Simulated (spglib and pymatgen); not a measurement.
**KZn4SbO7: a form to analyse**

A powder of KZn4SbO7 is hexagonal.

Simulated powder pattern, Cu Kα, λ = 1.54184 Å (kinematic, ideal powder, no thermal factors, no anomalous dispersion; the 18 strongest lines at most, above 1 %, up to 2θ = 90°):

```json
[
 {"2θ (°)": "18.62", "I/Imax (%)": "51"},
 {"2θ (°)": "28.62", "I/Imax (%)": "27"},
 {"2θ (°)": "31.29", "I/Imax (%)": "68"},
 {"2θ (°)": "33.77", "I/Imax (%)": "100"},
 {"2θ (°)": "34.37", "I/Imax (%)": "100"},
 {"2θ (°)": "35.53", "I/Imax (%)": "20"},
 {"2θ (°)": "39.37", "I/Imax (%)": "14"},
 {"2θ (°)": "52.40", "I/Imax (%)": "29"},
 {"2θ (°)": "54.06", "I/Imax (%)": "26"},
 {"2θ (°)": "56.90", "I/Imax (%)": "42"},
 {"2θ (°)": "58.09", "I/Imax (%)": "14"},
 {"2θ (°)": "59.25", "I/Imax (%)": "43"},
 {"2θ (°)": "65.29", "I/Imax (%)": "18"},
 {"2θ (°)": "68.55", "I/Imax (%)": "13"},
 {"2θ (°)": "70.33", "I/Imax (%)": "11"},
 {"2θ (°)": "71.03", "I/Imax (%)": "14"},
 {"2θ (°)": "84.37", "I/Imax (%)": "13"},
 {"2θ (°)": "86.71", "I/Imax (%)": "11"}
]
```

Question: Index the lines and give the lattice centring and cell parameters.

Answer: Centring P, a = b = 6.2379 Å, c = 10.1055 Å, α = β = 90.00°, γ = 120.00°. Lines: 18.62° (1 0 -1 1), 28.62° (1 1 -2 0), 31.29° (1 0 -1 3), 33.77° (1 1 -2 2), 34.37° (2 0 -2 1), 35.53° (0004), 39.37° (1 0 -1 4), 52.40° (2 1 -3 3), 54.06° (3 0 -3 2), 56.90° (2 0 -2 5), 58.09° (2 1 -3 4)+(3 0 -3 3), 59.25° (2 2 -4 0), 65.29° (2 0 -2 6), 68.55° (3 1 -4 3), 70.33° (4 0 -4 1), 71.03° (2 2 -4 4), 84.37° (4 1 -5 2), 86.71° (4 0 -4 5). The structure behind the pattern has space group P6₃mc (No. 186); the lines alone need not fix it.

Structure: Materials Project mp-1193473, relaxed with DFT. Worked out with spglib and pymatgen to 0.01 Å.
